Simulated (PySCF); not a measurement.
Gas-phase reaction: 2 C₃H₆ (cyclic) → 2 CH₃ + C₄H₆ (butadiene)

Method: PySCF energies plus ideal-gas RRHO corrections (1 bar). 'Table' is the NASA 1993 thermochemical table (part measured, part estimated). † marks an energy on the PBE0/def2-TZVP geometry and frequencies; other levels use their own. 6-31G* has spherical d functions here. Open shells (unrestricted): CH₃ (multiplicity 2); the rest are closed-shell singlets. B3LYP is the form with VWN-RPA correlation.

Levels: a) BLYP/def2-TZVP†; b) B3LYP/def2-TZVP†; c) PBE/def2-TZVP†; d) HF/6-31G*; e) HF/def2-TZVP†.

### Question
Order the levels by the distance of their ΔH°(298 K) from the table for this reaction, closest first.

### Answer
c (+12 kJ), b (-39 kJ), a (-62 kJ), d (-127 kJ), e (-151 kJ)

The table gives 297 kJ. The order holds for this reaction alone, and for the 1993 entries, some of which have been revised since.
